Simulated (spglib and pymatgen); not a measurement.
# TbAgPb in P6₃mc

Space group P6₃mc (No. 186); a = 4.7777 Å, b = 4.7777 Å, c = 7.5245 Å, α = 90.00°, β = 90.00°, γ = 120.00°

```json
[
 {"atom": "Tb", "site": "2a", "symmetry": "3m.", "x": "0.0000", "y": "0.0000", "z": "0.0031"},
 {"atom": "Ag", "site": "2b", "symmetry": "3m.", "x": "0.6667", "y": "0.3333", "z": "0.3202"},
 {"atom": "Pb", "site": "2b", "symmetry": "3m.", "x": "0.3333", "y": "0.6667", "z": "0.2219"}
]
```

Task: Decompose the zone-centre vibrations into irreducible representations and say which are IR or Raman active.

Result: Point group 6mm, 6 atoms in the primitive cell, 18 modes. Γ = 3A1 + 3B1 + 3E1 + 3E2. Acoustic: A1 + E1. IR active: 2A1 + 2E1. Raman active: 2A1 + 2E1 + 3E2. Silent: 3B1. (Labels as in phonopy's character tables, standard setting.)

Coordinates from mp-31447 of the Materials Project (computed, not measured). Analysis: spglib and pymatgen, 0.01 Å.
